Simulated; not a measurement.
# Er2Si2O7: anisotropy, cost against accuracy

Aim: the energy of Er2Si2O7 against the direction of its moments, and how it hangs on mesh and method.

Program: an electronic-structure code. Level of theory: PBE with U = 6 eV on Er f, PAW set soft_2. Results are calculated unless marked as measured.

In doubt: a part-filled 4f shell, where there is one, can sit in one of many states, so energies may not be the lowest and differences between runs may mislead.

### Step 1. The starting structure

Symmetry: C2/m, No. 12, monoclinic system. The conventional cell has a = 6.803 Å, b = 8.888 Å, c = 4.723 Å, α = 90.00°, β = 101.97°, γ = 90.00°. Nearest to Er lie 6 O at 2.22 to 2.28 Å. Nearest to Si lie 4 O at 1.62 to 1.63 Å. Nearest to O lie 1 Si at 1.63 Å and 2 Er at 2.22 to 2.28 Å. Nearest to O lie 2 Si at 1.63 Å. O has 1 Si at 1.62 Å and 2 Er at 2.22 Å nearest. Farther neighbours and most contacts between anions are not listed.

As a file:

```cif
data_structure
_symmetry_space_group_name_H-M 'C2/m'
_symmetry_Int_Tables_number 12
_cell_length_a 6.8032
_cell_length_b 8.8884
_cell_length_c 4.7235
_cell_angle_alpha 90.000
_cell_angle_beta 101.970
_cell_angle_gamma 90.000
_cell_volume 279.42
loop_
_atom_site_label
_atom_site_type_symbol
_atom_site_symmetry_multiplicity
_atom_site_Wyckoff_symbol
_atom_site_fract_x
_atom_site_fract_y
_atom_site_fract_z
_atom_site_occupancy
Er1 Er 4 g 0.50000 0.80707 0.00000 1
Si1 Si 4 i 0.21943 0.00000 0.41192 1
O1 O 8 j 0.76373 0.15066 0.77955 1
O2 O 2 c 0.00000 0.00000 0.50000 1
O3 O 4 i 0.61688 0.00000 0.28461 1
```

The cell comes from the Materials Project, a database of computed structures, and the real compound, where it exists, may take another one.

The cell of this run holds 11 atoms, 2 of them with a starting moment; values «a cell» refer to the cell of the run in question.

### Step 2. Collinear start 1: ferro ++

The order that a run ends on hangs on its start, so several orders are typed and the lowest is carried on. The program's own search can turn an unstable start over.

Contents of input.yaml:

```yaml
crystal:
  lattice:
    - [3.4016119725, -4.44421634, 0.0]
    - [3.4016119725, 4.44421634, 0.0]
    - [-0.9796189374, 0.0, 4.6207584205]
  atoms:
    - { symbol: Er, position: [0.69293401, 0.30706599, 0.0], spin: 3.0 }
    - { symbol: Er, position: [0.30706599, 0.69293401, 0.0], spin: 3.0 }
    - { symbol: Si, position: [0.21943451, 0.21943451, 0.41192024] }
    - { symbol: Si, position: [0.78056549, 0.78056549, 0.58807976] }
    - { symbol: O, position: [0.61307378, 0.91438721, 0.77955481] }
    - { symbol: O, position: [0.08561279, 0.38692622, 0.22044519] }
    - { symbol: O, position: [0.38692622, 0.08561279, 0.22044519] }
    - { symbol: O, position: [0.91438721, 0.61307378, 0.77955481] }
    - { symbol: O, position: [0.0, 0.0, 0.5] }
    - { symbol: O, position: [0.61688257, 0.61688257, 0.2846096] }
    - { symbol: O, position: [0.38311743, 0.38311743, 0.7153904] }
magnetization:
  spin_polarized: true
kpoints:
  mp_grid: { grid: [4, 4, 4] }
hamiltonian:
  xc: pbe
  hubbard: { sites: [{ species: Er, l: f, u_eff: 6.0 }] }
scf:
  occupations: { method: fermi_dirac, width: 0.05 }
  max_iter: 120
  convergence: { dr2_threshold: 1.0e-08 }
output:
  write_density: true
  write_potential: true
  elf: true
  volumetric_format: npy
```

Started as:

```
dft run input.yaml --threads 1 --pin off --max-ram 2560MiB --backend cpu --events-out ev --progress --plain --runs-dir out
```

Numbers of over 12 decimals in the logs are rounded to 6 here.

What it wrote:

```text
Er: projections on atomic orbitals take those of the free atom [Kr 4d10] 4f12 5s2 5p6 5d0 6s2, of charge +0.00 (hamiltonian.pseudopotentials.projection_atoms); the dataset's partial waves leave at most 1.3e-4 of an orbital's norm unspanned inside its sphere
Si: projections on atomic orbitals take those of the free atom [Ne] 3s2 3p2, of charge +0.00 (hamiltonian.pseudopotentials.projection_atoms); the dataset's partial waves leave at most 6.1e-8 of an orbital's norm unspanned inside its sphere
O: projections on atomic orbitals take those of the free atom [He] 2s2 2p4, of charge +0.00 (hamiltonian.pseudopotentials.projection_atoms); the dataset's partial waves leave at most 1.9e-8 of an orbital's norm unspanned inside its sphere
Engine: dft, aarch64-unknown-linux-gnu
Pseudopotentials: kind: paw
Pseudopotential: Er, paw, valence charge 22, recommended cutoff 420 eV (normal), Er.paw
Pseudopotential: Si, paw, valence charge 4, recommended cutoff 420 eV (normal), Si.paw
Pseudopotential: O, paw, valence charge 6, recommended cutoff 420 eV (normal), O.paw
Functional definition: PBE
  parameter kappa = 0.804
  parameter beta = 0.066725
  exchange = pbe_x(kappa = kappa, mu = beta*pi^2/3)
  correlation = pbe_c(beta = beta)
Crystal: 11 atoms, lattice volume = 139.709 Å³
Basis set: ecut = 420 eV, 2731 PW (Γ)
Bands: 65, of which v1, the nominal top of the filled ones, is band 47 counted from 1 (46 counted from 0)
Symmetry: 4 space group operations
Space group: C2/m (ITA 12), of the structure as read, at distance tolerance 5.2e-5 Å
Magnetic group: BNS 12.58 (UNI 65), of the structure as read, at distance tolerance 5.2e-5 Å
k-points: 24 of 64
Non-local potential: Er, projectors of the file, l = 0: 3, l = 1: 2, l = 2: 2, l = 3: 3
Non-local potential: Si, projectors of the file, l = 0: 2, l = 1: 2, l = 2: 2
Non-local potential: O, projectors of the file, l = 0: 2, l = 1: 2, l = 2: 1
PAW form: soft (Blöchl's): semilocal exchange-correlation on the pseudo side does not see the compensation charge
PAW one-centre angular grid: Er, 590 points (default); XC on 64 Gauss nodes
PAW one-centre angular grid: Si, 110 points (default); XC on 64 Gauss nodes
PAW one-centre angular grid: O, 110 points (default); XC on 64 Gauss nodes
Initial density: superposition of atomic densities (chi_scale 0.1, normalization cell, long waves kept (reshape's long-wave potential 0.04 eV rms))
Initial wavefunctions: pseudopotential atomic-orbital guess
Functional: x = pbe(κ = 0.804, μ = 0.219515), c = pbe(β = 0.066725)
SCF iter   1: F=—  HF=-29439.525354 eV  |F-HF|=—  |Δ(HF+E_count)|=         —  Δρ=5.64e-2 (↑5.64e-2 ↓3.90e-2)  dr2=2.25e1  dr2_m=3.55e-1  M=5.600 μB ∫|m|=5.603 μB  β_m=0.30  ethr=3.10e-3  ⟨swp⟩=5.0  Hψ=12171  notcnv=0  defer=310
preconditioner: auto → Kerker (q_TF=auto, 2.554 Å⁻¹)  [metal: Δε(μ)=0.021 eV  Ē_g=16.999 eV  σ=0.050 eV  W_gap=0.10  n_scr=38 (ndim 8)  ℏωp=29.8 eV  f_vac=0.000  D(μ)=6.42/eV (n_scr^D=54)]
spin=Collinear: Kerker preconditioning applied to the charge; magnetization (m = ρ↑ − ρ↓) channel mixes plain (no charge-response kernel on spin).
SCF iter   2: F=—  HF=-29436.087106 eV  |F-HF|=—  |Δ(HF+E_count)|=    3.44e0  Δρ=4.04e-2 (↑4.04e-2 ↓3.27e-2)  dr2=1.00e1  dr2_m=5.35e-1  M=5.980 μB ∫|m|=5.980 μB  β_m=0.56  ethr=3.10e-3  ⟨swp⟩=3.7  Hψ=6659  notcnv=0
preconditioner: auto → Resta (q_TF=auto, 2.554 Å⁻¹)  ε∞=4.2  [insulator: Δε(μ)=4.433 eV  Ē_g=16.603 eV  σ=0.050 eV  W_gap=0.89  n_scr=38 (ndim 8)  ℏωp=29.8 eV  f_vac=0.000  D(μ)=0.67/eV (n_scr^D=0)  ε∞_Penn≈4.2]
spin=Collinear: Resta preconditioning applied to the charge; magnetization (m = ρ↑ − ρ↓) channel mixes plain (no charge-response kernel on spin).
SCF iter   3: F=—  HF=-29435.207920 eV  |F-HF|=—  |Δ(HF+E_count)|=   8.79e-1  Δρ=2.23e-2 (↑2.23e-2 ↓1.61e-2)  dr2=2.90e0  dr2_m=6.63e-2  M=6.000 μB ∫|m|=6.021 μB  β_m=0.53  ethr=3.10e-3  ⟨swp⟩=4.2  Hψ=7315  notcnv=0
SCF iter   4: F=—  HF=-29434.198315 eV  |F-HF|=—  |Δ(HF+E_count)|=    1.01e0  Δρ=8.41e-3 (↑8.41e-3 ↓7.29e-3)  dr2=5.80e-1  dr2_m=1.05e-2  M=6.000 μB ∫|m|=6.058 μB  β_m=0.64  ethr=3.08e-3  ⟨swp⟩=3.6  Hψ=7353  notcnv=0
SCF iter   5: F=—  HF=-29434.029358 eV  |F-HF|=—  |Δ(HF+E_count)|=   1.69e-1  Δρ=3.73e-3 (↑3.64e-3 ↓3.73e-3)  dr2=1.16e-1  dr2_m=4.01e-3  M=6.000 μB ∫|m|=6.062 μB  β_m=0.82  ethr=6.17e-4  ⟨swp⟩=4.1  Hψ=6753  notcnv=0
SCF iter   6: F=—  HF=-29434.026423 eV  |F-HF|=—  |Δ(HF+E_count)|=   2.94e-3  Δρ=2.99e-3 (↑2.99e-3 ↓2.76e-3)  dr2=4.24e-2  dr2_m=6.56e-4  M=6.000 μB ∫|m|=6.057 μB  β_m=0.69  ethr=1.23e-4  ⟨swp⟩=3.9  Hψ=6900  notcnv=0
SCF iter   7: F=—  HF=-29434.023626 eV  |F-HF|=—  |Δ(HF+E_count)|=   2.80e-3  Δρ=1.03e-3 (↑5.73e-4 ↓1.03e-3)  dr2=3.93e-3  dr2_m=1.30e-4  M=6.000 μB ∫|m|=6.050 μB  β_m=0.85  ethr=4.51e-5  ⟨swp⟩=2.4  Hψ=6067  notcnv=0
SCF iter   8: F=—  HF=-29434.027422 eV  |F-HF|=—  |Δ(HF+E_count)|=   3.80e-3  Δρ=6.70e-4 (↑6.08e-4 ↓6.70e-4)  dr2=1.66e-3  dr2_m=8.73e-5  M=6.000 μB ∫|m|=6.035 μB  β_m=0.73  ethr=4.18e-6  ⟨swp⟩=2.0  Hψ=6168  notcnv=0
SCF iter   9: F=—  HF=-29434.027349 eV  |F-HF|=—  |Δ(HF+E_count)|=   7.37e-5  Δρ=4.10e-4 (↑1.95e-4 ↓4.10e-4)  dr2=4.25e-4  dr2_m=5.20e-5  M=6.000 μB ∫|m|=6.034 μB  β_m=0.86  ethr=1.76e-6  ⟨swp⟩=2.0  Hψ=4634  notcnv=0
SCF iter  10: F=—  HF=-29434.027040 eV  |F-HF|=—  |Δ(HF+E_count)|=   3.09e-4  Δρ=5.25e-5 (↑4.02e-5 ↓5.25e-5)  dr2=8.08e-6  dr2_m=6.08e-7  M=6.000 μB ∫|m|=6.033 μB  β_m=0.80  ethr=4.52e-7  ⟨swp⟩=2.0  Hψ=5513  notcnv=0
Initial density: handed on by an earlier stage of this run
SCF iter   1: F=—  HF=-29434.092684 eV  |F-HF|=—  |Δ(HF+E_count)|=         —  Δρ=1.54e-2 (↑8.98e-5 ↓1.54e-2)  dr2=3.40e-2  dr2_m=7.64e-2  M=6.000 μB ∫|m|=6.037 μB  ethr=1.06e-6  ⟨swp⟩=9.0  Hψ=19745  notcnv=0  defer=355
iteration 1: the SCF starts in the orbital order of the open f shells that the search before it chose, by its bands or by converging an SCF in each of two, with that order's moments; no other order was found more than 0.2 meV higher (one found slightly lower counts as degenerate)
preconditioner: auto → Resta (q_TF=auto, 2.554 Å⁻¹)  ε∞=4.4  [insulator: Δε(μ)=4.831 eV  Ē_g=16.149 eV  σ=0.050 eV  W_gap=1.00  n_scr=38 (ndim 8)  ℏωp=29.8 eV  f_vac=0.099  D(μ)=0.00/eV (n_scr^D=0)  ε∞_Penn≈4.4]
spin=Collinear: Resta preconditioning applied to the charge; magnetization (m = ρ↑ − ρ↓) channel mixes plain (no charge-response kernel on spin).
SCF iter   2: F=—  HF=-29434.106707 eV  |F-HF|=—  |Δ(HF+E_count)|=   1.40e-2  Δρ=5.81e-4 (↑5.64e-4 ↓5.81e-4)  dr2=1.43e-3  dr2_m=1.01e-4  M=6.000 μB ∫|m|=6.039 μB  β_m=0.30  ethr=1.06e-6  ⟨swp⟩=3.8  Hψ=9238  notcnv=0
SCF iter   3: F=—  HF=-29434.106445 eV  |F-HF|=—  |Δ(HF+E_count)|=   2.62e-4  Δρ=3.40e-4 (↑3.40e-4 ↓2.76e-4)  dr2=3.97e-4  dr2_m=5.49e-5  M=6.000 μB ∫|m|=6.040 μB  β_m=0.54  ethr=1.06e-6  ⟨swp⟩=2.0  Hψ=4719  notcnv=0
SCF iter   4: F=—  HF=-29434.106489 eV  |F-HF|=—  |Δ(HF+E_count)|=         —  Δρ=9.37e-5 (↑6.50e-5 ↓9.37e-5)  dr2=2.15e-5  dr2_m=3.95e-6  M=6.000 μB ∫|m|=6.041 μB  β_m=0.54  ethr=4.22e-7  ⟨swp⟩=2.5  Hψ=4933  notcnv=0
Mixer restart at iter 4: flushing history
SCF iter   5: F=—  HF=-29434.106478 eV  |F-HF|=—  |Δ(HF+E_count)|=   1.09e-5  Δρ=6.79e-5 (↑6.79e-5 ↓4.22e-5)  dr2=1.22e-5  dr2_m=1.28e-6  M=6.000 μB ∫|m|=6.042 μB  β_m=0.59  ethr=2.28e-8  ⟨swp⟩=2.7  Hψ=5666  notcnv=0
SCF iter   6: F=—  HF=-29434.106476 eV  |F-HF|=—  |Δ(HF+E_count)|=   1.81e-6  Δρ=2.98e-5 (↑1.94e-5 ↓2.98e-5)  dr2=1.78e-6  dr2_m=3.21e-7  M=6.000 μB ∫|m|=6.042 μB  β_m=0.66  ethr=1.30e-8  ⟨swp⟩=2.0  Hψ=5346  notcnv=0
SCF iter   7: F=—  HF=-29434.106475 eV  |F-HF|=—  |Δ(HF+E_count)|=   6.24e-7  Δρ=8.32e-6 (↑6.32e-6 ↓8.32e-6)  dr2=2.72e-7  dr2_m=1.00e-8  M=6.000 μB ∫|m|=6.042 μB  β_m=0.71  ethr=1.89e-9  ⟨swp⟩=2.1  Hψ=5317  notcnv=0
SCF iter   8: F=—  HF=-29434.106476 eV  |F-HF|=—  |Δ(HF+E_count)|=   3.05e-9  Δρ=4.87e-6 (↑4.63e-6 ↓4.87e-6)  dr2=8.69e-8  dr2_m=2.05e-9  M=6.000 μB ∫|m|=6.042 μB  β_m=0.80  ethr=2.90e-10  ⟨swp⟩=2.0  Hψ=5245  notcnv=0
SCF iter   9: F=-29434.106476 eV  HF=-29434.106476 eV  |F-HF|=5.24e-10  |Δ(HF+E_count)|=   5.53e-9  Δρ=1.15e-6 (↑1.15e-6 ↓9.89e-7)  dr2=5.19e-9  dr2_m=3.57e-11  M=6.000 μB ∫|m|=6.042 μB  ethr=1.06e-11  ⟨swp⟩=4.0  Hψ=10912  notcnv=0
SCF 1 converged in 9 iterations: F = -29434.106476 eV  dr2 = 5.19e-9
  greatest PAW one-centre occupation: 0.995 electrons in one spin orbital (limit 2), on the Er atom at site 1 (counted from 0), in its partial waves of l = 3
SCF converged after 19 iterations (10 of them in the search for the orbital order of the open f shells)
Magnetization: 6.0000 μB (50.0000 up, 44.0000 down)
Absolute magnetization: 6.0332 μB (∫|ρ↑−ρ↓|, with the PAW one-centre terms)
Spin contamination: 0.0033 ħ² per cell (⟨S²⟩ above its minimum at these occupations)
Per-site moments (μB) at R_I (Å): [(2.953212, 0.913709), (2.953212, 0.913709), (0.000172035, 0.669301), (0.000172035, 0.669301), (-0.00276982, 0.673685), (-0.00276982, 0.673685), (-0.00276982, 0.673685), (-0.00276982, 0.673685), (0.000896934, 0.672685), (-0.00057206, 0.669301), (-0.00057206, 0.669301)]
Free energy (F): -29434.106476 eV
Harris-Foulkes:  -29434.106476 eV  (|F-HF|=5.24e-10)
Internal energy: -29434.106476 eV  (E = F + TS)
E sigma→0 (E₀):  -29434.106476 eV
Fermi energy:    9.538546 eV
--- Per-component energies (eV) ---
  E_band       = -179.857384
  E_kinetic    = 2116.764112
  E_local      = -12718.143931  (includes V_loc(G=0)·N_el)
  E_nonlocal   = 1665.920009
  E_hartree    = 5264.887336
  E_xc         = -1037.501673
  E_vxc        = -1234.997787  (∫ρ·V_xc dr)
  E_hubbard    = 0.398590  (on-site DFT+U / exact-exchange correction)
  E_vhub       = -65.235530  (the Hubbard potential's part of the band-sum identity)
  E_paw        = -16359.961590  (= ΣΔE_a)
  E_vpaw       = -473.957676  (= ΣTr[D̂ρ^β])
  E_aug_tail   = 0.017706  (compensation charges beyond the density's cutoff)
  E_ewald      = -8366.487035
  E_smearing   = -0.000000  (= −TS)
  E_closure    = 0.000000  (closes the sum)
  Σ components = -29434.106476   (vs F -29434.106476, Δ=0.00e0)
--- Band table (eV; the first three rows and the last of 48) ---
  k-point 0 ↑: bands = [... 43 lower, 6.4077, 6.7200, 6.7631, 6.9315, 7.1369, 7.2579, 7.6217, 12.5235, ... 14 higher]
  k-point 1 ↑: bands = [... 43 lower, 6.4957, 6.5090, 6.6873, 6.7572, 7.2304, 7.4066, 7.4902, 13.3006, ... 14 higher]
  k-point 2 ↑: bands = [... 43 lower, 5.8355, 6.3790, 6.7466, 6.9107, 7.0934, 7.4306, 7.6079, 14.3395, ... 14 higher]
  k-point 23 ↓: bands = [... 43 lower, 7.5503, 11.6083, 11.6194, 11.6648, 11.6793, 11.6803, 11.7013, 13.8769, ... 14 higher]
Occupation matrices written to <dir>
```

The job ended after 4.4 min (1 thread of Arm Neoverse N1, shared host; peak memory 0.69 GiB).

The column dr2 measures how far the density is from self-consistency, as an energy; F and HF (Harris–Foulkes) agree once it is small.

It ends ferromagnetic, with 2.95 μB on the largest site.

### Step 3. Collinear start 2: antiferro +-

input.yaml, as its differences from that of step 2:

```diff
@@ -7,3 +7,3 @@
     - { symbol: Er, position: [0.69293401, 0.30706599, 0.0], spin: 3.0 }
-    - { symbol: Er, position: [0.30706599, 0.69293401, 0.0], spin: 3.0 }
+    - { symbol: Er, position: [0.30706599, 0.69293401, 0.0], spin: -3.0 }
     - { symbol: Si, position: [0.21943451, 0.21943451, 0.41192024] }
@@ -28,6 +28 @@
   convergence: { dr2_threshold: 1.0e-08 }
-output:
-  write_density: true
-  write_potential: true
-  elf: true
-  volumetric_format: npy
```

What it wrote:

```text
[...]
Crystal: 11 atoms, lattice volume = 139.709 Å³
Basis set: ecut = 420 eV, 2731 PW (Γ)
Bands: 65, of which v1, the nominal top of the filled ones, is band 47 counted from 1 (46 counted from 0)
Symmetry: 2 space group operations
[...]
k-points: 24 of 64 (time reversal used)
[...]
k-point 1 ↑: bands = [... 43 lower, 6.7637, 7.2214, 7.4152, 7.4767, 11.6182, 11.6776, 11.6812, 13.3612, ... 14 higher]
  k-point 2 ↑: bands = [... 43 lower, 6.8950, 7.1004, 7.4273, 7.6106, 11.6142, 11.6743, 11.6808, 14.4590, ... 14 higher]
  k-point 23 ↓: bands = [... 43 lower, 6.9442, 7.2134, 7.4281, 7.5209, 11.6179, 11.6784, 11.6790, 13.7545, ... 14 higher]
Occupation matrices written to <dir>
[key lines of the parts left out:]
SCF converged after 20 iterations (10 of them in the search for the orbital order of the open f shells)
Magnetization: 0.0000 μB (47.0000 up, 47.0000 down)
Free energy (F): -29434.106618 eV
Fermi energy:    9.538631 eV
```

The job ended after 10 min (1 thread; peak memory 1.4 GiB).

It ends antiferromagnetic, with 2.95 μB on the largest site.

### Step 4. Which start is lowest

| typed order | atoms | final state | energy (meV/atom) | largest moment (μB) |
| --- | --- | --- | --- | --- |
| ferro ++ | 11 | ferromagnetic | 0.01 | 2.95 |
| antiferro +- | 11 | antiferromagnetic | 0.00 | 2.95 |

The session goes on from the lowest state with moments found, typed antiferro +-.

Spin moment in the atom's sphere by atom:

| atom | spin moment in the atom's sphere (μB) |
| --- | --- |
| Er1 | 2.95 |
| Er2 | -2.95 |
| Si3 | 0.00 |
| Si4 | 0.00 |
| O5 | 0.00 |
| O6 | 0.00 |
| O7 | 0.00 |
| O8 | 0.00 |
| O9 | 0.00 |
| O10 | 0.00 |
| O11 | 0.00 |

Tables count atoms from 1; parts of the log count from 0.

The folder named start holds the saved collinear state.

[end of part 1 of 2]

[Logs and program files are shortened in this print: banners, set-up blocks, solver, clock and traceback lines can be left out without a mark of their own.]

[Logs are printed without paths, hosts, clocks, repeated set-up lines and the standing remarks that a program may print on its own settings, such as how far it seeks lower states.]

[Hosts, paths, dates, database ids (printed as entryN), source tags and the programs' standing remarks are cut or masked in the printed files.]
